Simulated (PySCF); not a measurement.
Si(F)2(Br)(Me) (CH3BrF2Si), SMILES Br[Si](F)(F)C. Coordinates come from a r2SCAN-D4/def2-SVP optimisation.

Task: Give the equilibrium geometry at r2SCAN-D4/def2-SVP (PySCF confirms it by a frequency run) as a Z-matrix, and its point group. (Estimate from the structure and the level; the computed values follow.)

Result: point group Cs.
```
Si
F 1 1.6121
F 1 1.6121 2 106.26
C 1 1.8377 2 110.85 3 -120.53
H 4 1.1005 1 110.68 2 178.81
H 4 1.1005 5 108.34 1 -121.52
H 4 1.1017 5 108.51 6 -117.62
Br 1 2.2034 2 108.01 3 115.68
```
